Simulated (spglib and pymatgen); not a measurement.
Space group P2/m (No. 10); a = 5.398 Å, b = 3.947 Å, c = 6.673 Å, α = γ = 90.00°, β = 91.75°

```csv
atom,site,symmetry,x,y,z
Sn,2m,m,0.2084,0.0000,0.6392
Sb,2n,m,0.2942,0.5000,0.1337
Pt,1h,2/m,0.5000,0.5000,0.5000
Pt,1a,2/m,0.0000,0.0000,0.0000
```

How many optical modes are there at Γ, of which symmetry, and which show in IR and Raman spectra?

Point group 2/m, 6 atoms in the primitive cell, 18 modes. Γ = 4Ag + 2Bg + 4Au + 8Bu. Acoustic: Au + 2Bu. IR active: 3Au + 6Bu. Raman active: 4Ag + 2Bg. Silent: none. (Labels as in phonopy's character tables, standard setting.)

The structure is the DFT-relaxed one (GGA, GGA+U or r2SCAN) of Materials Project entry mp-1218928. By spglib and pymatgen, symprec 0.01 Å.
